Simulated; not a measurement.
The slab is Si(100) 2x1 dimer surface, one row of 4 dimers, 5 layers, bottom layer H-capped and fixed, every top atom capped by F; cell 7.7 x 15.3 Å; one F removed; about 5 Å thick over the host's atoms, 24 atoms held; the lower dihydride is canted and the layers over it are shifted sideways by a few tenths of an Å, alike in all states. These are PBE-D3(BJ) (plane waves to 420 eV, PAW) values and carry that method's errors. k mesh 2 x 1 x 1. The slab states are spin-polarised. A thicker slab, a larger cell or a denser mesh can move such energies by a tenth of an eV or more. Each barrier is the saddle point's height over the relaxed start (climbing-image NEB, finished by a saddle search where needed); no vibrational corrections are included. The saddle order is not shown. The ends were relaxed from one prepared geometry each.

Consider this step: F moves into the neighbouring vacancy of the F layer (interdimer, along the row).

Start:

```
atom    x (Å)   y (Å)  z (Å)
------  -----  ------  -----
Si(1)   1.670   4.486  7.598
Si(3)   4.094   4.487  7.597
Si(6)   4.723   2.569  6.390
Si(7)   4.725   6.405  6.391
F(31)   4.656   4.468  9.118
Si(32)  1.674   8.322  7.584
Si(34)  4.066   8.323  7.548
Si(38)  4.730  10.239  6.390
```

End:

```
atom    x (Å)   y (Å)  z (Å)
------  -----  ------  -----
Si(1)   1.670   4.488  7.584
Si(3)   4.062   4.490  7.552
Si(6)   4.722   2.574  6.389
Si(7)   4.727   6.403  6.388
F(31)   4.657   8.288  9.118
Si(32)  1.671   8.324  7.599
Si(34)  4.093   8.321  7.598
Si(38)  4.724  10.238  6.394
```

Q: Give the geometry at the top of the path.

A: 
| atom | x (Å) | y (Å) | z (Å) |
|---|---|---|---|
| Si(1) | 1.64 | 4.52 | 7.58 |
| Si(3) | 4.02 | 4.75 | 7.58 |
| Si(6) | 4.76 | 2.65 | 6.54 |
| Si(7) | 4.67 | 6.40 | 6.08 |
| F(31) | 4.10 | 6.40 | 8.77 |
| Si(32) | 1.63 | 8.29 | 7.57 |
| Si(34) | 4.01 | 8.07 | 7.57 |
| Si(38) | 4.76 | 10.16 | 6.54 |
It lies 2.06 eV over the start.

The cell's magnetic moment is 1.0 μB at the start and 1.0 μB at the end.
